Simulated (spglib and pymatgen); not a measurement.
Film: PrTeCl, P4/nmm, origin choice 1 (No. 129), a = b = 4.5103 Å, c = 8.2678 Å, α = β = γ = 90.00°.

Substrate: GaN, P6₃mc (No. 186), a = b = 3.1889 Å, c = 5.1924 Å, α = β = 90.00°, γ = 120.00°; face (001).

Question: How well do low-index faces of PrTeCl match GaN (001)? Give a small common cell within about 3 % in length and 1 % in angle.

Answer: This is not unique; one that fits is lattice matching after Zur and McGill, cells up to 250 Å², about 3 % in length and 1 % in angle, strain as put on the film; geometry alone, chemistry at the interface ignored.

```
film face  film meshes  substrate meshes  area (Å²)  side 1 (Å)  side 2 (Å)  angle (°)  strain 1 (%)  strain 2 (%)
---------  -----------  ----------------  ---------  ----------  ----------  ---------  ------------  ------------
(001)                7                16      140.9        6.38       22.32       81.8          -0.0          -1.0
(100)                5                21      184.9        9.57       19.40       85.3          +1.6          -2.3
(110)                2                12      105.7        6.38       16.57       90.0          -0.0          +0.2
(101)                5                24      211.4        9.57       22.09       90.0          +1.6          -2.0
```

GaN: Structure: Materials Project mp-804, relaxed with DFT.

Structure: Materials Project mp-1018941, relaxed with DFT. Analysis: spglib and pymatgen, 0.01 Å.
